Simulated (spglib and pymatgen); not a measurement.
# Ta4MoS10 structure problem

An unreduced description of a crystal follows.

```cif
data_MoS10Ta4
_chemical_formula_sum 'Mo1 S10 Ta4'
_space_group_name_H-M_alt 'P 1'
_space_group_IT_number 1
_cell_length_a 27.51197
_cell_length_b 14.05300
_cell_length_c 14.43954
_cell_angle_alpha 153.091
_cell_angle_beta 14.867
_cell_angle_gamma 164.714
loop_
_space_group_symop_operation_xyz
  'x, y, z'
loop_
_atom_site_label
_atom_site_type_symbol
_atom_site_fract_x
_atom_site_fract_y
_atom_site_fract_z
_atom_site_occupancy
Mo1 Mo 0.02467 0.66581 0.98413 1
S1 S 0.94287 0.82771 0.14603 1
S2 S 0.53848 0.42676 0.74508 1
S3 S 0.57172 0.96607 0.28439 1
S4 S 0.97553 0.37282 0.69114 1
S5 S 0.34249 0.22648 0.54480 1
S6 S 0.17258 0.57582 0.89414 1
S7 S 0.37500 0.77312 0.09144 1
S8 S 0.14058 0.02129 0.33961 1
S9 S 0.77340 0.16886 0.48718 1
S10 S 0.74058 0.62815 0.94647 1
Ta1 Ta 0.22460 0.86620 0.18452 1
Ta2 Ta 0.61836 0.26001 0.57833 1
Ta3 Ta 0.42707 0.06791 0.38623 1
Ta4 Ta 0.82413 0.46503 0.78335 1
```

Reduce this cell to its standard setting and name the space group.

Monoclinic, point group m, Pearson symbol mS30; the primitive cell holds 15 atoms. Sites, in one of the equivalent choices of origin:

Space group Cm (No. 8); a = 27.9100 Å, b = 3.3131 Å, c = 6.6400 Å, α = γ = 90.00°, β = 100.28°

```csv
atom,site,symmetry,x,y,z
Ta,2a,m,0.1302,0.5000,0.7608
Ta,2a,m,0.2331,0.0000,0.9666
Ta,2a,m,0.3327,0.5000,0.1650
Ta,2a,m,0.4389,0.0000,0.3774
Mo,2a,m,0.0326,0.0000,0.5653
S,2a,m,0.4855,0.0000,0.7180
S,2a,m,0.2838,0.0000,0.3135
S,2a,m,0.3847,0.5000,0.5074
S,2a,m,0.0817,0.0000,0.9075
S,2a,m,0.1823,0.5000,0.1077
S,2a,m,0.1144,0.0000,0.4852
S,2a,m,0.2148,0.5000,0.6868
S,2a,m,0.3167,0.0000,0.8871
S,2a,m,0.4167,0.5000,0.0939
S,2a,m,0.0188,0.5000,0.2906
```

Structure: Materials Project mp-1218028, relaxed with DFT. Analysis: spglib and pymatgen, 0.01 Å.
